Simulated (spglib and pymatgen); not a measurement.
Space group Pnnm (No. 58); a = 10.9599 Å, b = 11.6193 Å, c = 4.4826 Å, α = β = γ = 90.00°

| atom | site | symmetry | x | y | z |
|---|---|---|---|---|---|
| Li | 4g | ..m | 0.1409 | 0.2178 | 0.5000 |
| Eu | 4g | ..m | 0.0504 | 0.6493 | 0.0000 |
| Eu | 4g | ..m | 0.3217 | 0.4294 | 0.0000 |
| Ge | 4g | ..m | 0.2556 | 0.1408 | 0.0000 |
| Ge | 4g | ..m | 0.6109 | 0.0441 | 0.0000 |
| Ge | 4g | ..m | 0.0292 | 0.1030 | 0.0000 |

Task: Which reflections appear in the electron diffraction pattern down [210]?

Result: one of each Friedel pair, out to 0.74 1/Å (kinematic intensities, thin crystal, no double diffraction; above 0.5 % of the strongest):

```json
[
 {"hkl": "1 -2 1", "g (1/Å)": "0.296", "d (Å)": "3.376", "I (%)": "6.2"},
 {"hkl": "1 -2 -1", "g (1/Å)": "0.296", "d (Å)": "3.376", "I (%)": "6.2"},
 {"hkl": "2 -4 0", "g (1/Å)": "0.390", "d (Å)": "2.567", "I (%)": "1.6"},
 {"hkl": "002", "g (1/Å)": "0.446", "d (Å)": "2.241", "I (%)": "100"},
 {"hkl": "2 -4 1", "g (1/Å)": "0.449", "d (Å)": "2.227", "I (%)": "8.6"},
 {"hkl": "2 -4 -1", "g (1/Å)": "0.449", "d (Å)": "2.227", "I (%)": "8.6"},
 {"hkl": "3 -6 0", "g (1/Å)": "0.584", "d (Å)": "1.711", "I (%)": "1.4"},
 {"hkl": "2 -4 2", "g (1/Å)": "0.592", "d (Å)": "1.688", "I (%)": "0.8"},
 {"hkl": "2 -4 -2", "g (1/Å)": "0.592", "d (Å)": "1.688", "I (%)": "0.8"},
 {"hkl": "3 -6 1", "g (1/Å)": "0.626", "d (Å)": "1.599", "I (%)": "2.2"},
 {"hkl": "3 -6 -1", "g (1/Å)": "0.626", "d (Å)": "1.599", "I (%)": "2.2"},
 {"hkl": "1 -2 3", "g (1/Å)": "0.697", "d (Å)": "1.435", "I (%)": "1.6"},
 {"hkl": "1 -2 -3", "g (1/Å)": "0.697", "d (Å)": "1.435", "I (%)": "1.6"},
 {"hkl": "3 -6 2", "g (1/Å)": "0.735", "d (Å)": "1.360", "I (%)": "0.9"},
 {"hkl": "3 -6 -2", "g (1/Å)": "0.735", "d (Å)": "1.360", "I (%)": "0.9"}
]
```

Structure: Materials Project mp-637249, relaxed with DFT. (spglib and pymatgen; tolerance 0.01 Å.)
